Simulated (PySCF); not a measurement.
# H2BrGe, SMILES `[GeH2][Br]` (charge 0, multiplicity 2)

The numbers are results of ωB97X-D3(BJ)/def2-TZVP // B3LYP-D3(BJ)/def2-SVP (PySCF), not measurements.

```json
{
 "highest_occupied_spin_orbital": "-8.92 eV",
 "dipole_moment": "0.392 e·Å",
 "total_energy": "-4652.2264 Ha",
 "cost": "about 110 core-seconds (a rough figure)"
}
```

```xyz
4

Ge    -0.2544     0.0095     0.4578
Br     2.0089    -0.0859    -0.1191
H     -0.8223     1.3177    -0.1655
H     -0.9322    -1.2413    -0.1732
```
Charge 0, spin multiplicity 2.
